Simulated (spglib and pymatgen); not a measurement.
Total pair distribution g(r) of the ideal crystal, all pairs weighted alike, broadened by a Gaussian of σ = 0.08 Å:

```
r (Å) | g(r)
      1.7 |  0.00
      1.8 | # 0.12
      1.9 | ########### 1.51
      2.0 | ############################## 4.02
      2.1 | ################## 2.35
      2.2 | ## 0.30
      2.3 |  0.01
      2.4 |  0.00
      2.5 |  0.00
      2.6 |  0.06
      2.7 | ####### 0.90
      2.8 | ####################### 3.14
      2.9 | ####################### 3.13
      3.0 | ######### 1.14
      3.1 | ###### 0.80
      3.2 | ##### 0.68
      3.3 | ## 0.24
      3.4 | #### 0.53
      3.5 | ##### 0.63
      3.6 | # 0.20
      3.7 | #### 0.56
      3.8 | ############ 1.63
      3.9 | ######### 1.25
      4.0 | ######## 1.02
      4.1 | ########## 1.38
      4.2 | ###### 0.80
      4.3 | ###### 0.86
      4.4 | ##### 0.73
      4.5 | ##### 0.64
      4.6 | ###### 0.84
      4.7 | ###### 0.87
      4.8 | ########### 1.45
      4.9 | ######### 1.27
      5.0 | ########### 1.43
      5.1 | ######## 1.08
      5.2 | ########## 1.29
      5.3 | ######## 1.10
      5.4 | ######## 1.01
      5.5 | ######## 1.04
      5.6 | ########### 1.44
      5.7 | ############# 1.73
      5.8 | ############# 1.71
      5.9 | ##### 0.73
      6.0 | # 0.18
```

Problem. Pick the candidate that matches the pair distribution.
A) NbVCr, Imma (No. 74), a = 4.9248 Å, b = 5.0405 Å, c = 7.0148 Å, α = β = γ = 90.00°
B) Cs3VF6, Fm-3m (No. 225), a = b = c = 9.4631 Å, α = β = γ = 90.00°
C) NbVF6, R-3, hexagonal axes (No. 148), a = b = 5.2272 Å, c = 14.3607 Å, α = β = 90.00°, γ = 120.00°
D) KVF3, Pm-3m (No. 221), a = b = c = 4.1294 Å, α = β = γ = 90.00°

Solution. C, NbVF6, R-3, hexagonal axes (No. 148), a = b = 5.2272 Å, c = 14.3607 Å, α = β = 90.00°, γ = 120.00°

Other candidates: KVF3, DFT-relaxed, Materials Project mp-557257; NbVCr, DFT-relaxed, Materials Project mp-1220374; Cs3VF6, DFT-relaxed, Materials Project mp-1206041.

The structure is the DFT-relaxed one (GGA, GGA+U or r2SCAN) of Materials Project entry mp-557023. Worked out with spglib and pymatgen to 0.01 Å.
